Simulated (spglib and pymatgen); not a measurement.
```cif
data_NaNb2Se4
_chemical_formula_sum 'Na1 Nb2 Se4'
_space_group_name_H-M_alt 'P3m1'
_space_group_IT_number 156
_space_group_name_Hall 'P 3 -2"'
_cell_length_a 3.54521
_cell_length_b 3.54521
_cell_length_c 14.96269
_cell_angle_alpha 90.000
_cell_angle_beta 90.000
_cell_angle_gamma 120.000
loop_
_atom_site_label
_atom_site_type_symbol
_atom_site_symmetry_multiplicity
_atom_site_Wyckoff_symbol
_atom_site_fract_x
_atom_site_fract_y
_atom_site_fract_z
_atom_site_occupancy
Na1 Na 1 a 0.00000 0.00000 0.00013 1
Nb1 Nb 1 b 0.33333 0.66667 0.25094 1
Nb2 Nb 1 a 0.00000 0.00000 0.74870 1
Se1 Se 1 c 0.66667 0.33333 0.13910 1
Se2 Se 1 c 0.66667 0.33333 0.86051 1
Se3 Se 1 c 0.66667 0.33333 0.64075 1
Se4 Se 1 c 0.66667 0.33333 0.35897 1
```

Problem. Decompose the zone-centre vibrations into irreducible representations and say which are IR or Raman active.

Solution. Point group 3m, 7 atoms in the primitive cell, 21 modes. Γ = 7A1 + 7E. Acoustic: A1 + E. IR active: 6A1 + 6E. Raman active: 6A1 + 6E. Silent: none. (Labels as in phonopy's character tables, standard setting.)

Problem. Can this crystal be polar, piezoelectric or chiral, and how many independent tensor components has it?

Solution. 
```
Property                                                                                               Value
------------------------  ----------------------------------------------------------------------------------
Point group                                                                                               3m
Centre of inversion                                                                                       no
Chiral (Sohncke) group                                                                                    no
Spontaneous polarisation                                                               allowed, components z
Dielectric tensor                                                      2 independent; non-zero ε11, ε22, ε33
Piezoelectric tensor                          4 independent; non-zero d15, d16, d21, d22, d24, d31, d32, d33
Elastic tensor            6 independent; non-zero C11, C12, C13, C14, C22, C23, C24, C33, C44, C55, C56, C66
```

(Cartesian frame: a along x, b in the xy plane; Voigt indices.)

Coordinates from mp-1221396 of the Materials Project (computed, not measured). Analysis: spglib and pymatgen, 0.01 Å.
